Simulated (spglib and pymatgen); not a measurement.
Space group P6₃/mmc (No. 194); a = b = 7.095 Å, c = 17.609 Å, α = β = 90.00°, γ = 120.00°

```json
[
 {"atom": "Rb", "site": "4f", "symmetry": "3m.", "x": "0.3333", "y": "0.6667", "z": "0.0885"},
 {"atom": "Rb", "site": "2b", "symmetry": "-6m2", "x": "0.0000", "y": "0.0000", "z": "0.2500"},
 {"atom": "Mg", "site": "4f", "symmetry": "3m.", "x": "0.6667", "y": "0.3333", "z": "0.1603"},
 {"atom": "Mg", "site": "2a", "symmetry": "-3m.", "x": "0.0000", "y": "0.0000", "z": "0.0000"},
 {"atom": "Cl", "site": "12k", "symmetry": ".m.", "x": "0.3320", "y": "0.1660", "z": "0.0818"},
 {"atom": "Cl", "site": "6h", "symmetry": "mm2", "x": "0.5077", "y": "0.0154", "z": "0.2500"}
]
```

Task: List all atoms of the conventional cell.

Result: 30 atoms, in fractional coordinates:

```json
[
 {"atom": "Rb", "x": "0.3333", "y": "0.6667", "z": "0.0885"},
 {"atom": "Rb", "x": "0.3333", "y": "0.6667", "z": "0.4115"},
 {"atom": "Rb", "x": "0.6667", "y": "0.3333", "z": "0.5885"},
 {"atom": "Rb", "x": "0.6667", "y": "0.3333", "z": "0.9115"},
 {"atom": "Rb", "x": "0.0000", "y": "0.0000", "z": "0.2500"},
 {"atom": "Rb", "x": "0.0000", "y": "0.0000", "z": "0.7500"},
 {"atom": "Mg", "x": "0.3333", "y": "0.6667", "z": "0.6603"},
 {"atom": "Mg", "x": "0.3333", "y": "0.6667", "z": "0.8397"},
 {"atom": "Mg", "x": "0.6667", "y": "0.3333", "z": "0.1603"},
 {"atom": "Mg", "x": "0.6667", "y": "0.3333", "z": "0.3397"},
 {"atom": "Mg", "x": "0.0000", "y": "0.0000", "z": "0.0000"},
 {"atom": "Mg", "x": "0.0000", "y": "0.0000", "z": "0.5000"},
 {"atom": "Cl", "x": "0.1660", "y": "0.3320", "z": "0.5818"},
 {"atom": "Cl", "x": "0.1660", "y": "0.3320", "z": "0.9182"},
 {"atom": "Cl", "x": "0.1660", "y": "0.8340", "z": "0.5818"},
 {"atom": "Cl", "x": "0.1660", "y": "0.8340", "z": "0.9182"},
 {"atom": "Cl", "x": "0.3320", "y": "0.1660", "z": "0.0818"},
 {"atom": "Cl", "x": "0.3320", "y": "0.1660", "z": "0.4182"},
 {"atom": "Cl", "x": "0.6680", "y": "0.8340", "z": "0.5818"},
 {"atom": "Cl", "x": "0.6680", "y": "0.8340", "z": "0.9182"},
 {"atom": "Cl", "x": "0.8340", "y": "0.1660", "z": "0.0818"},
 {"atom": "Cl", "x": "0.8340", "y": "0.1660", "z": "0.4182"},
 {"atom": "Cl", "x": "0.8340", "y": "0.6680", "z": "0.0818"},
 {"atom": "Cl", "x": "0.8340", "y": "0.6680", "z": "0.4182"},
 {"atom": "Cl", "x": "0.0154", "y": "0.5077", "z": "0.7500"},
 {"atom": "Cl", "x": "0.4923", "y": "0.5077", "z": "0.7500"},
 {"atom": "Cl", "x": "0.4923", "y": "0.9846", "z": "0.7500"},
 {"atom": "Cl", "x": "0.5077", "y": "0.0154", "z": "0.2500"},
 {"atom": "Cl", "x": "0.5077", "y": "0.4923", "z": "0.2500"},
 {"atom": "Cl", "x": "0.9846", "y": "0.4923", "z": "0.2500"}
]
```

The structure is the DFT-relaxed one (GGA, GGA+U or r2SCAN) of Materials Project entry mp-662499. Analysis: spglib and pymatgen, 0.01 Å.
